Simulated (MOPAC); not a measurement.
Input file for MOPAC: PM3 on SiF, 2S+1 = 2, a spin state set in the input, which need not be the lowest, a point of a bond scan (R = 1.708 Å).

```
PM3 1SCF PRECISE CHARGE=0 UHF MS=0.5 THREADS=1
FSi

F      0.00000000 1     0.00000000 1     0.00000000 1
Si     0.00000000 1     0.00000000 1     1.70767900 1
```

Program output:

```
*******************************************************************************
 **                                                                           **
 **                              MOPAC v23.2.5                                **
 **                                                                           **
 *******************************************************************************
 ** MOPAC's Digital Object Identifier: https://doi.org/10.5281/zenodo.6511958 **
 **                                                                           **
 ** Please cite the open-source release paper for use of this MOPAC version:  **
 ** J. E. Moussa and J. J. P. Stewart (2026)                                  **
 ** MOPAC: An open-source semiempirical molecular orbital program             **
 ** J. Open Source Softw., 11(119), 8025, https://doi.org/10.21105/joss.08025 **
 *******************************************************************************

                              PM3 CALCULATION RESULTS

 *******************************************************************************
 *  PM3        - The PM3 Hamiltonian to be used
 *  UHF        - UNRESTRICTED HARTREE-FOCK CALCULATION
 *
 *
 *
 *                 CHARGE ON SYSTEM = 0
 *
 *
 *
 *  MS=        - IN MECI, MAGNETIC COMPONENT OF SPIN =  0.5
 *  PRECISE    - TIGHTER CRITERIA TO BE USED
 *  1SCF       - DO 1 SCF AND THEN STOP
 *  THREADS=1  - MULTI-THREADING NOT USED
 *  T=         - A TIME OF 172800.0 SECONDS REQUESTED
 *  DUMP=N     - RESTART FILE WRITTEN EVERY 7200.0 SECONDS REQUESTED
 *******************************************************************************
PM3 1SCF PRECISE CHARGE=0 UHF MS=0.5 THREADS=1
 FSi

   ATOM   CHEMICAL          X               Y               Z
  NUMBER   SYMBOL      (ANGSTROMS)     (ANGSTROMS)     (ANGSTROMS)

     1       F          0.00000000  *   0.00000000  *   0.00000000  *
     2      Si          0.00000000  *   0.00000000  *   1.70767900  *



          CARTESIAN COORDINATES

    NO.       ATOM           X           Y           Z

     1         F          0.0000      0.0000      0.0000
     2        Si          0.0000      0.0000      1.7077

  F: (PM3): J. J. P. STEWART, J. COMP. CHEM. 10, 209 (1989).
 Si: (PM3): J. J. P. STEWART, J. COMP. CHEM. 10, 209 (1989).

           Empirical Formula: F Si  =     2 atoms



      MOLECULAR POINT GROUP   :   C*v


          UHF CALCULATION, NO. OF ALPHA ELECTRONS =    6
                           NO. OF BETA  ELECTRONS =    5

 -------------------------------------------------------------------------------
 PM3 1SCF PRECISE CHARGE=0 UHF MS=0.5 THREADS=1
 FSi



     1SCF WAS SPECIFIED, SO BFGS WAS NOT USED
     SCF FIELD WAS ACHIEVED


                              PM3 CALCULATION
                                                       MOPAC v23.2.5 Linux




          FINAL HEAT OF FORMATION =        -13.44794 KCAL/MOL =     -56.26617 KJ/MOL


          COSMO AREA              =         82.37 SQUARE ANGSTROMS
          COSMO VOLUME            =         68.94 CUBIC ANGSTROMS

          IONIZATION POTENTIAL    =          6.876583 EV
          ALPHA SOMO LUMO (EV)    =         -6.877 -2.427
          BETA  SOMO LUMO (EV)    =         -9.397 -1.660
          NO. OF ALPHA ELECTRONS  =          6
          NO. OF BETA  ELECTRONS  =          5
          MOLECULAR WEIGHT        =         47.0839         POINT GROUP:  C*v

          MOLECULAR DIMENSIONS (Angstroms)

            Atom       Atom       Distance
           Si     2    F     1     1.70768
           Si     2    F     1     0.00000
            F     1   Si     2     0.00000


          SCF CALCULATIONS        =          1





   ATOM   CHEMICAL          X               Y               Z
  NUMBER   SYMBOL      (ANGSTROMS)     (ANGSTROMS)     (ANGSTROMS)

     1       F          0.00000000  *   0.00000000  *   0.00000000  *
     2      Si          0.00000000  *   0.00000000  *   1.70767900  *

                             CARTESIAN COORDINATES

   1    F        0.000000000     0.000000000     0.000000000
   2   Si        0.000000000     0.000000000     1.707679000


           Empirical Formula: F Si  =     2 atoms



      MOLECULAR POINT GROUP   :   C*v


          ALPHA EIGENVALUES
 -20.64708 -16.29656 -15.92316 -15.44416 -10.21602  -6.87658  -2.42714   1.05782


           BETA EIGENVALUES
 -20.55304 -16.22671 -15.51228 -15.50982  -9.39693  -1.66036  -0.22427   1.59212


              NET ATOMIC CHARGES AND DIPOLE CONTRIBUTIONS

  ATOM NO.   TYPE          CHARGE      No. of ELECS.   s-Pop       p-Pop
    1          F          -0.309639        7.3096     1.68552     5.62412
    2         Si           0.309639        3.6904     1.88060     1.80976
 DIPOLE           X         Y         Z       TOTAL
 POINT-CHG.     0.000     0.000     2.540     2.540
 HYBRID        -0.000     0.000    -2.235     2.235
 SUM           -0.000     0.000     0.304     0.304


          ATOMIC ORBITAL ELECTRON POPULATIONS

     Atom    s        px        py        pz
    1  F   1.68552   1.96451   1.89264   1.76697
    2 Si   1.88060   1.03549   0.10736   0.66691


                    (SZ)    =    0.500000
                    (S**2)  =    0.751952


          ATOMIC ORBITAL SPIN POPULATIONS

    Atom   Total    s     px     py     pz
         Atomic
    1  F -0.0061 -0.013  0.035 -0.011 -0.018
    2 Si  1.0061 -0.002  0.965  0.011  0.033

 **********************
 *                    *
 * JOB ENDED NORMALLY *
 *                    *
 **********************




 == MOPAC DONE ==
```

The run finished.

Cost: around 0.020 core-seconds (rough).
